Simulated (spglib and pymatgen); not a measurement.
```yaml
crystal:
  lattice:
    - [-2.58269, 2.58269, 12.09848]
    - [2.58269, -2.58269, 12.09848]
    - [2.58269, 2.58269, -12.09848]
  atoms:
    - { symbol: Ca, position: [0.67578, 0.67578, 0.00000] }
    - { symbol: Ca, position: [0.42578, 0.92578, 0.50000] }
    - { symbol: Ca, position: [0.07422, 0.57422, 0.50000] }
    - { symbol: Ca, position: [0.32422, 0.32422, 0.00000] }
    - { symbol: Ca, position: [0.82422, 0.82422, 0.00000] }
    - { symbol: Ca, position: [0.57422, 0.07422, 0.50000] }
    - { symbol: Ca, position: [0.92578, 0.42578, 0.50000] }
    - { symbol: Ca, position: [0.17578, 0.17578, 0.00000] }
    - { symbol: Mn, position: [0.00000, 0.00000, 0.00000] }
    - { symbol: Mn, position: [0.75000, 0.25000, 0.50000] }
    - { symbol: Mn, position: [0.50000, 0.50000, 0.00000] }
    - { symbol: Mn, position: [0.25000, 0.75000, 0.50000] }
    - { symbol: O, position: [0.58035, 0.58035, 0.00000] }
    - { symbol: O, position: [0.33035, 0.83035, 0.50000] }
    - { symbol: O, position: [0.16965, 0.66965, 0.50000] }
    - { symbol: O, position: [0.41965, 0.41965, 0.00000] }
    - { symbol: O, position: [0.91965, 0.91965, 0.00000] }
    - { symbol: O, position: [0.66965, 0.16965, 0.50000] }
    - { symbol: O, position: [0.83035, 0.33035, 0.50000] }
    - { symbol: O, position: [0.08035, 0.08035, 0.00000] }
    - { symbol: O, position: [0.45722, 0.45722, 0.41445] }
    - { symbol: O, position: [0.20722, 0.29278, 0.50000] }
    - { symbol: O, position: [0.04278, 0.04278, 0.58555] }
    - { symbol: O, position: [0.79278, 0.70722, 0.50000] }
    - { symbol: O, position: [0.29278, 0.79278, 0.08555] }
    - { symbol: O, position: [0.54278, 0.95722, 0.00000] }
    - { symbol: O, position: [0.70722, 0.20722, 0.91445] }
    - { symbol: O, position: [0.95722, 0.54278, 0.00000] }
```

Convert this structure to an XYZ file.


```xyz
28
Lattice="-2.5827 2.5827 12.0985 2.5827 -2.5827 12.0985 2.5827 2.5827 -12.0985" Properties=species:S:1:pos:R:3 pbc="T T T"
Ca     0.0000     0.0000    16.3518
Ca     2.5827     0.0000    10.3026
Ca     2.5827     0.0000     1.7959
Ca     0.0000     0.0000     7.8451
Ca     0.0000     0.0000    19.9436
Ca     0.0000     2.5827     1.7959
Ca     0.0000     2.5827    10.3026
Ca     0.0000     0.0000     4.2533
Mn     0.0000     0.0000     0.0000
Mn     0.0000     2.5827     6.0492
Mn     0.0000     0.0000    12.0985
Mn     2.5827     0.0000     6.0492
O      0.0000     0.0000    14.0427
O      2.5827     0.0000     7.9935
O      2.5827     0.0000     4.1050
O      0.0000     0.0000    10.1543
O      0.0000     0.0000    22.2527
O      0.0000     2.5827     4.1050
O      0.0000     2.5827     7.9935
O      0.0000     0.0000     1.9442
O      1.0704     1.0704     6.0492
O      1.5123     1.0704     0.0000
O      1.5123     1.5123    -6.0492
O      1.0704     1.5123    12.0985
O      1.5123    -1.0704    12.0985
O      3.6531     1.5123     6.0492
O      1.0704     3.6531     0.0000
O      1.5123     3.6531     6.0492
```

The structure is the DFT-relaxed one (GGA, GGA+U or r2SCAN) of Materials Project entry mp-19050. (spglib and pymatgen; tolerance 0.01 Å.)
